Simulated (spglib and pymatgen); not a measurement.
```cif
data_Al16Yb8
_chemical_formula_sum 'Yb8 Al16'
_space_group_name_H-M_alt 'Fd-3m :1'
_space_group_IT_number 227
_space_group_name_Hall 'F 4d 2 3 -1d'
_cell_length_a 7.97305
_cell_length_b 7.97305
_cell_length_c 7.97305
_cell_angle_alpha 90.000
_cell_angle_beta 90.000
_cell_angle_gamma 90.000
loop_
_atom_site_label
_atom_site_type_symbol
_atom_site_symmetry_multiplicity
_atom_site_Wyckoff_symbol
_atom_site_fract_x
_atom_site_fract_y
_atom_site_fract_z
_atom_site_occupancy
Yb1 Yb 8 a 0.00000 0.00000 0.00000 1
Al1 Al 16 d 0.62500 0.62500 0.62500 1
```

**Question.** Which lines does a powder of this crystal give with Mo Kα radiation (λ = 0.71073 Å)?

**Answer.** Simulated powder pattern, Mo Kα, λ = 0.71073 Å (kinematic, ideal powder, no thermal factors, no anomalous dispersion; the 30 strongest lines at most, above 1 %, up to 2θ = 45°):

```csv
2θ (°),I/Imax (%),hkl
8.86,60,(111)
14.48,100,(220)
17.00,100,(311)
17.76,3.8,(222)
20.54,10.0,(400)
22.41,20,(331)
25.22,46,(422)
26.78,38,(511)+(333)
29.21,25,(440)
30.58,16,(531)
32.75,21,(620)
33.99,14,(533)
34.39,1.5,(622)
35.97,2.6,(444)
37.12,8.9,(711)+(551)
38.97,24,(642)
40.04,24,(731)+(553)
41.78,3.9,(800)
42.79,2.8,(733)
44.44,11,(822)+(660)
```

Structure: Materials Project mp-969, relaxed with DFT. (spglib and pymatgen; tolerance 0.01 Å.)
